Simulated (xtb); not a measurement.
xtb input (GFN2-xTB):

```bash
xtb mol.xyz --gfn 2 --sp --chrg 1 --uhf 0
```
mol.xyz:
```
3

Au     0.13394833     0.00472468    -1.68256168
Au     1.24655215     0.00104088     0.71139564
Au    -1.38050048    -0.00576556     0.97116604
```

End of the output:

```
         :::::::::::::::::::::::::::::::::::::::::::::::::::::
         ::                     SUMMARY                     ::
         :::::::::::::::::::::::::::::::::::::::::::::::::::::
         :: total energy             -11.210838407281 Eh    ::
         :: gradient norm              0.020165993125 Eh/a0 ::
         :: HOMO-LUMO gap              3.012827593194 eV    ::
         ::.................................................::
         :: SCC energy               -11.214039139637 Eh    ::
         :: -> isotropic ES            0.131746629084 Eh    ::
         :: -> anisotropic ES         -0.003235400376 Eh    ::
         :: -> anisotropic XC          0.001629215635 Eh    ::
         :: -> dispersion             -0.002609345790 Eh    ::
         :: repulsion energy           0.003200732356 Eh    ::
         :: add. restraining           0.000000000000 Eh    ::
         :: total charge               1.000000000000 e     ::
         :::::::::::::::::::::::::::::::::::::::::::::::::::::

           -------------------------------------------------
          |                Property Printout                |
           -------------------------------------------------

    * Orbital Energies and Occupations

         #    Occupation            Energy/Eh            Energy/eV
      -------------------------------------------------------------
         1        2.0000           -0.6724652             -18.2987
       ...           ...                  ...                  ...
         4        2.0000           -0.6256444             -17.0247
         5        2.0000           -0.6249890             -17.0068
         6        2.0000           -0.6212271             -16.9045
         7        2.0000           -0.6162049             -16.7678
         8        2.0000           -0.6151764             -16.7398
         9        2.0000           -0.6130716             -16.6825
        10        2.0000           -0.6124167             -16.6647
        11        2.0000           -0.6096218             -16.5887
        12        2.0000           -0.6067874             -16.5115
        13        2.0000           -0.6065862             -16.5061
        14        2.0000           -0.6045133             -16.4496
        15        2.0000           -0.5985731             -16.2880
        16        2.0000           -0.5882038             -16.0058 (HOMO)
        17                         -0.4774844             -12.9930 (LUMO)
        18                         -0.4372644             -11.8986
Note: The following floating-point exceptions are signalling: IEEE_DENORMAL
normal termination of xtb
        19                         -0.2269779              -6.1764
        20                         -0.1951293              -5.3097
        21                         -0.1825547              -4.9676
        22                         -0.1640256              -4.4634
        23                         -0.1608119              -4.3759
        24                         -0.1544176              -4.2019
        25                         -0.0798103              -2.1717
        26                          0.1940647               5.2808
        27                          0.7586078              20.6428
      -------------------------------------------------------------
                  HL-Gap            0.1107194 Eh            3.0128 eV
             Fermi-level           -0.5328441 Eh          -14.4994 eV

     #   Z          covCN         q      C6AA      α(0)
     1  79 Au       1.321     0.343   267.071    31.306
     2  79 Au       1.777     0.315   269.235    31.432
     3  79 Au       1.321     0.343   267.071    31.306

 Mol. C6AA /au·bohr⁶  :       2410.121872
 Mol. C8AA /au·bohr⁸  :     235460.149925
 Mol. α(0) /au        :         94.043708

Wiberg/Mayer (AO) data.
largest (>0.10) Wiberg bond orders for each atom

 ---------------------------------------------------------------------------
     #   Z sym  total        # sym  WBO       # sym  WBO       # sym  WBO
 ---------------------------------------------------------------------------
     1  79 Au   0.962 --     2 Au   0.575     3 Au   0.387
     2  79 Au   1.150 --     1 Au   0.575     3 Au   0.575
     3  79 Au   0.962 --     2 Au   0.575     1 Au   0.387
 ---------------------------------------------------------------------------

Topologies differ in total number of bonds
Writing topology from bond orders to xtbtopo.mol

molecular dipole:
                 x           y           z       tot (Debye)
 q only:       -0.065      -0.000      -0.037
   full:       -0.069      -0.000      -0.040       0.203
molecular quadrupole (traceless):
                xx          xy          yy          xz          yz          zz
 q only:        1.507       0.018      -4.643      -1.379      -0.024       3.136
  q+dip:        3.026       0.030      -8.044      -1.686      -0.038       5.018
   full:        2.894       0.028      -7.517      -1.462      -0.035       4.622

           -------------------------------------------------
          | TOTAL ENERGY              -11.210838407281 Eh   |
          | GRADIENT NORM               0.020165993125 Eh/α |
          | HOMO-LUMO GAP               3.012827593194 eV   |
           -------------------------------------------------

------------------------------------------------------------------------
------------------------------------------------------------------------
 total:
 SCF:
```

This state (charge 1, singlet) is run at the relaxed geometry of the species with charge 0 and multiplicity 2.
